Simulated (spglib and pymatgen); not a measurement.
# Ce₂Ni₅B₄ in C2/m

Space group C2/m (No. 12); a = 9.7035 Å, b = 5.0897 Å, c = 6.6564 Å, α = γ = 90.00°, β = 125.18°

```csv
atom,site,symmetry,x,y,z
Ce,4i,m,0.2708,0.0000,0.3470
Ni,8j,1,0.4254,0.2450,0.1299
Ni,2c,2/m,0.5000,0.5000,0.5000
B,4i,m,0.2785,0.5000,0.1619
B,4i,m,0.0997,0.5000,0.1446
```

Question: List all atoms of the conventional cell.

Answer: 22 atoms, in fractional coordinates:

| atom | x | y | z |
|---|---|---|---|
| Ce | 0.2292 | 0.5000 | 0.6530 |
| Ce | 0.2708 | 0.0000 | 0.3470 |
| Ce | 0.7292 | 0.0000 | 0.6530 |
| Ce | 0.7708 | 0.5000 | 0.3470 |
| Ni | 0.0746 | 0.2550 | 0.8701 |
| Ni | 0.0746 | 0.7450 | 0.8701 |
| Ni | 0.4254 | 0.2450 | 0.1299 |
| Ni | 0.4254 | 0.7550 | 0.1299 |
| Ni | 0.5746 | 0.2450 | 0.8701 |
| Ni | 0.5746 | 0.7550 | 0.8701 |
| Ni | 0.9254 | 0.2550 | 0.1299 |
| Ni | 0.9254 | 0.7450 | 0.1299 |
| Ni | 0.0000 | 0.0000 | 0.5000 |
| Ni | 0.5000 | 0.5000 | 0.5000 |
| B | 0.2215 | 0.0000 | 0.8381 |
| B | 0.2785 | 0.5000 | 0.1619 |
| B | 0.7215 | 0.5000 | 0.8381 |
| B | 0.7785 | 0.0000 | 0.1619 |
| B | 0.0997 | 0.5000 | 0.1446 |
| B | 0.4003 | 0.0000 | 0.8554 |
| B | 0.5997 | 0.0000 | 0.1446 |
| B | 0.9003 | 0.5000 | 0.8554 |

Structure: Materials Project mp-1095458, relaxed with DFT. Worked out with spglib and pymatgen to 0.01 Å.
